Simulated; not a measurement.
Candidate structures and what became of them. [ZrF2(CH3)]+. Multiplicity 1 throughout.

The numbers are results of PBE0-D3(BJ)/def2-TZVP with def2 ECPs, restricted as run, not measurements.

|  | start | first stationary point | final structure | point group | ΔE (kcal/mol) |
|---|---|---|---|---|---|
| A | pyramidal, angles summing to 284° | minimum | same bonds, pyramidal, angles summing to 319° | Cs | 0.0 |
| B | T-shaped, trans C/F | saddle of order 2 (Cs; trigonal planar; against the end: sorted bond angles differing by up to 18°; F–Zr–C–H torsions 0/58/122/180° against 58/61/177°) | same bonds, pyramidal, angles summing to 319° | Cs | 0.0 |
| C | trigonal planar | first-order saddle (Cs; pyramidal, angles summing to 321°; against the end: another conformation, F–Zr–C–H torsions 4/121° against 58/61/177°) | same bonds, pyramidal, angles summing to 319° | Cs | 0.0 |
| D | T-shaped, trans F/F | saddle of order 2 (Cs; trigonal planar; against the end: sorted bond angles differing by up to 18°; F–Zr–C–H torsions 0/58/122/180° against 58/61/177°) | same bonds, pyramidal, angles summing to 319° | Cs | 0.0 |

A symmetric start tends to keep its symmetry and may stop on a saddle point; such points were followed down their imaginary modes. ΔE is the electronic energy of the final structure above the lowest one found. Bonds are judged by distance (1.2 times the sum of covalent radii, 1.32 for bridging hydrogen, 1.5 where pieces are held stiffly; atoms across a flat four-ring of two O, N, S or halogen bridges, and doubly bridged s-block atoms, are not joined). These are local relaxations, not a global search.
